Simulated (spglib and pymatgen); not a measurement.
A powder of Tl$_{2}$CoF$_{4}$ is tetragonal.

Simulated powder pattern, Cu Kα, λ = 1.54184 Å (kinematic, ideal powder, no thermal factors, no anomalous dispersion; the 18 strongest lines at most, above 1 %, up to 2θ = 90°):

| 2θ (°) | I/Imax (%) |
|---|---|
| 22.15 | 26 |
| 25.36 | 16 |
| 28.59 | 100 |
| 30.18 | 59 |
| 38.44 | 13 |
| 39.82 | 32 |
| 43.21 | 30 |
| 49.63 | 17 |
| 50.42 | 12 |
| 50.76 | 10 |
| 52.63 | 39 |
| 59.19 | 14 |
| 62.75 | 9.6 |
| 68.53 | 10 |
| 70.38 | 8.4 |
| 71.20 | 10 |
| 76.94 | 9.2 |
| 86.29 | 10 |

Question: Assign Miller indices and find the cell.

Answer: Centring I, a = b = 4.1879 Å, c = 14.0496 Å, α = β = γ = 90.00°. Lines: 22.15° (101), 25.36° (004), 28.59° (103), 30.18° (110), 38.44° (006), 39.82° (114), 43.21° (200), 49.63° (116), 50.42° (107), 50.76° (204), 52.63° (213), 59.19° (206), 62.75° (220), 68.53° (217), 70.38° (303), 71.20° (310), 76.94° (314), 86.29° (323). The structure behind the pattern has space group I4/mmm (No. 139); the lines alone need not fix it.

The structure is the DFT-relaxed one (GGA, GGA+U or r2SCAN) of Materials Project entry mp-1206757. By spglib and pymatgen, symprec 0.01 Å.
